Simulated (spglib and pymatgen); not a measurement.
The cell below is in an arbitrary setting: basis, origin, orientation and order of atoms are not standard.

```
CELL_PARAMETERS angstrom
      7.45601    -7.45601     0.00000
      7.45601     0.00000   -11.14077
      7.45601     7.45601   -11.14077
ATOMIC_POSITIONS crystal
  Br 0.93498 0.56338 0.55450
  Br 0.87245 0.57720 0.79610
  Br 0.43200 0.95512 0.16276
  Br 0.82374 0.56338 0.05450
  Br 0.32076 0.56934 0.54854
  Br 0.38329 0.55552 0.30694
  Br 0.82374 0.17760 0.94028
  Br 0.38329 0.55552 0.80694
  Br 0.93498 0.95512 0.66276
  Br 0.32076 0.17760 0.44028
  Br 0.43200 0.56934 0.04854
  Br 0.87245 0.57720 0.29610
  K  0.37787 0.06636 0.30152
  K  0.87787 0.06636 0.80152
  K  0.87787 0.06636 0.30152
  K  0.37787 0.06636 0.80152
  Te 0.62787 0.06636 0.05152
  Te 0.62787 0.06636 0.55152
```

Problem. Find the space group, the conventional cell and the occupied Wyckoff positions.

Solution. Tetragonal, point group 4/mmm, Pearson symbol tP18; the primitive cell holds 18 atoms. Sites, in one of the equivalent choices of origin:

Space group P4/mnc (No. 128); a = b = 7.456 Å, c = 11.141 Å, α = β = γ = 90.00°

```
atom  site  symmetry       x       y       z
----  ----  --------  ------  ------  ------
K       4d      2.22  0.0000  0.5000  0.2500
Te      2a     4/m..  0.0000  0.0000  0.0000
Br      8h       m..  0.1959  0.3071  0.0000
Br      4e       4..  0.0000  0.0000  0.2446
```

Coordinates from mp-23411 of the Materials Project (computed, not measured). Analysis: spglib and pymatgen, 0.01 Å.
